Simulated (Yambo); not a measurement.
Yambo run on CuI (wurtzite, space group P6_3mc, No. 186). The wavefunctions come from this Quantum ESPRESSO step (PBE, PseudoDojo standard norm-conserving files, scalar-relativistic):

```
&CONTROL
  calculation = 'nscf'
  pseudo_dir = './pseudo'
  outdir = './out'
/
&SYSTEM
  ibrav = 0
  nat = 4
  ntyp = 2
  ecutwfc = 92.0
  ecutrho = 368.0
  occupations = 'fixed'
  force_symmorphic = .true.
  nbnd = 208
/
&ELECTRONS
  conv_thr = 4e-09
  diago_full_acc = .true.
  diago_thr_init = 1e-08
/
ATOMIC_SPECIES
Cu 63.5460 Cu.upf
I 126.9045 I.upf
CELL_PARAMETERS angstrom
  4.243699997000   0.000000000000   0.000000000000
 -2.121849999000   3.675152004000   0.000000000000
  0.000000000000   0.000000000000   6.988360000000
ATOMIC_POSITIONS crystal
Cu   0.666666667000   0.333333333000   0.872680000000
Cu   0.333333333000   0.666666667000   0.372680000000
I   0.666666667000   0.333333333000   0.502320000000
I   0.333333333000   0.666666667000   0.002320000000
K_POINTS automatic
3 3 2 0 0 0
```

Yambo input:

```
rim_cut
gw0
dyson
el_el_corr
HF_and_locXC
ppa
em1d
RandQpts= 1000000
RandGvec= 1 Ry
EXXRLvcs= 92 Ry
VXCRLvcs= 368 Ry
Chimod= "HARTREE"
% BndsRnXp
 9 | 206 |
%
NGsBlkXp= 8 Ry
% LongDrXp
 1.0 | 1.0 | 1.0 |
%
PPAPntXp= 27.2114 eV
% GbndRnge
 1 | 206 |
%
GTermKind= "BG"
DysSolver= "n"
ExtendOut
% QPkrange
 1 | 1 | 26 | 27 |
 2 | 2 | 26 | 27 |
 5 | 5 | 26 | 27 |
 6 | 6 | 26 | 27 |
%
```

k points by index: 1 = Γ, 2 = A, 5 = K, 6 = H.

The o-*.qp file then holds:

```
#    K-point    Band    Eo [eV]    E [eV]    E-Eo [eV]    Vxc [eV]    Vnlxc [eV]    Sc|Eo [eV]    Sc|E [eV]    dSc/dw|Eo [eV]    Re(Z)    Im(Z)
#
    1    26    0.000000    -0.494849    -0.494849    -24.48255    -29.78582    4.645911    4.808414    -8.932853    0.752852    -0.001643
    1    27    1.192957    1.419003    0.226045    -10.02640    -5.734918    -4.012992    -4.065439    -6.310159    0.811756    -0.001359
    2    26    -0.406193    -0.950335    -0.544142    -24.38357    -30.02026    4.909632    5.092543    -9.143951    0.748480    -0.001690
    2    27    2.357683    2.607788    0.250105    -10.41114    -6.008655    -4.092512    -4.152383    -6.510519    0.806933    -0.001398
    5    26    -1.255121    -1.854017    -0.598896    -25.66836    -32.32251    5.836847    6.055244    -9.919458    0.732847    -0.001836
    5    27    3.213745    3.184899    -0.028846    -10.38426    -7.092392    -3.327407    -3.320709    -6.343538    0.810948    -0.001390
    6    26    -1.119467    -1.705809    -0.586343    -25.79259    -32.39831    5.806480    6.019382    -9.876872    0.733688    -0.001810
    6    27    3.237929    3.501770    0.263842    -11.86673    -7.733802    -3.804161    -3.869089    -6.693200    0.802585    -0.001412
```
(The two width columns are left out.) Convergence of these settings isn't established.

Spin-orbit coupling is not included.

Geometry of the Materials Project entry, not relaxed at this level.

This is not the ordinary phase of the substance.
